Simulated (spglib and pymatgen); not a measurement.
**Eu(CuSb)$_{2}$: one structure**

Data:

```
Eu(CuSb)2
1.0
    4.53240     0.00000     0.00000
    0.00000     4.53240     0.00000
    0.00000     0.00000    10.64078
Eu Cu Sb
2 4 4
Direct
  0.50000   0.00000   0.23706
  0.00000   0.50000   0.76294
  0.00000   0.00000   0.00000
  0.50000   0.50000   0.00000
  0.50000   0.00000   0.63266
  0.00000   0.50000   0.36734
  0.00000   0.00000   0.50000
  0.50000   0.50000   0.50000
  0.50000   0.00000   0.87028
  0.00000   0.50000   0.12972
```

### Question
Find the space group, the conventional cell and the occupied Wyckoff positions.

### Answer
Tetragonal, point group 4/mmm, Pearson symbol tP10; the primitive cell holds 10 atoms. Sites, in one of the equivalent choices of origin:

Space group P4/nmm, origin choice 1 (No. 129); a = b = 4.532 Å, c = 10.641 Å, α = β = γ = 90.00°

```tsv
atom	site	symmetry	x	y	z
Eu	2c	4mm	0.5000	0.0000	0.2371
Cu	2a	-4m2	0.0000	0.0000	0.0000
Cu	2c	4mm	0.0000	0.5000	0.3673
Sb	2b	-4m2	0.5000	0.5000	0.5000
Sb	2c	4mm	0.0000	0.5000	0.1297
```

Structure: Materials Project mp-505769, relaxed with DFT. Analysis: spglib and pymatgen, 0.01 Å.
